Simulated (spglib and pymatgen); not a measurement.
```cif
data_Ge3Li3Tm3
_chemical_formula_sum 'Li3 Tm3 Ge3'
_space_group_name_H-M_alt 'P-62m'
_space_group_IT_number 189
_space_group_name_Hall 'P -6 -2'
_cell_length_a 6.93721
_cell_length_b 6.93721
_cell_length_c 4.18279
_cell_angle_alpha 90.000
_cell_angle_beta 90.000
_cell_angle_gamma 120.000
loop_
_atom_site_label
_atom_site_type_symbol
_atom_site_symmetry_multiplicity
_atom_site_Wyckoff_symbol
_atom_site_fract_x
_atom_site_fract_y
_atom_site_fract_z
_atom_site_occupancy
Li1 Li 3 g 0.76885 0.76885 0.50000 1
Tm1 Tm 3 f 0.00000 0.57470 0.00000 1
Ge1 Ge 2 d 0.33333 0.66667 0.50000 1
Ge2 Ge 1 a 0.00000 0.00000 0.00000 1
```

Q: What layers does a cut along (100) meet, and what is the surface unit cell?

A: Surface mesh 4.183 Å × 6.937 Å, angle 90.0°, area 29.02 Å². The stacking repeats (up to a lateral shift) every 6.008 Å. Layers (atoms within 0.1 Å grouped), per mesh:

| layer | height (Å) | atoms | gap to next (Å) |
|---|---|---|---|
| 1 | 0.00 | Li | 0.61 |
| 2 | 0.61 | Ge | 0.55 |
| 3 | 1.17 | Tm | 0.90 |
| 4 | 2.06 | Tm | 0.55 |
| 5 | 2.62 | Ge | 0.61 |
| 6 | 3.23 | Li | 1.39 |
| 7 | 4.62 | Ge Li Tm | 1.39 |

The structure is the DFT-relaxed one (GGA, GGA+U or r2SCAN) of Materials Project entry mp-1205941. Analysis: spglib and pymatgen, 0.01 Å.
